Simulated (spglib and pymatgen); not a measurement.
**Eu(FeP)$_{2}$: one structure**

Space group I4/mmm (No. 139); a = 3.7760 Å, b = 3.7760 Å, c = 10.8023 Å, α = 90.00°, β = 90.00°, γ = 90.00°

```csv
atom,site,symmetry,x,y,z
Eu,2a,4/mmm,0.0000,0.0000,0.0000
Fe,4d,-4m2,0.0000,0.5000,0.2500
P,4e,4mm,0.0000,0.0000,0.3493
```

Problem. List the strongest reflections for Cu Kα radiation (λ = 1.54184 Å).

Solution. Simulated powder pattern, Cu Kα, λ = 1.54184 Å (kinematic, ideal powder, no thermal factors, no anomalous dispersion; the 30 strongest lines at most, above 1 %, up to 2θ = 90°):

```tsv
2θ (°)	d (Å)	I/Imax (%)	hkl
24.98	3.564	59	(101)
33.17	2.701	27	(004)
33.56	2.670	9.8	(110)
34.42	2.606	90	(103)
37.58	2.394	100	(112)
48.20	1.888	41	(200)
48.55	1.875	17	(105)
50.71	1.800	1.2	(006)
55.04	1.668	15	(211)
59.76	1.547	19	(204)
60.56	1.529	34	(213)
62.19	1.493	35	(116)
65.32	1.428	3.0	(107)
69.63	1.350	4.9	(008)
70.54	1.335	13	(220)
70.82	1.330	11	(215)
72.55	1.303	2.0	(206)
76.14	1.250	2.8	(301)
80.21	1.197	7.9	(224)
80.43	1.194	1.9	(310)
80.91	1.188	7.5	(303)
82.79	1.166	19	(312)
84.75	1.144	5.5	(109)
85.18	1.139	2.9	(217)
89.16	1.098	10	(208)
```

The structure is the DFT-relaxed one (GGA, GGA+U or r2SCAN) of Materials Project entry mp-20095. Analysis: spglib and pymatgen, 0.01 Å.
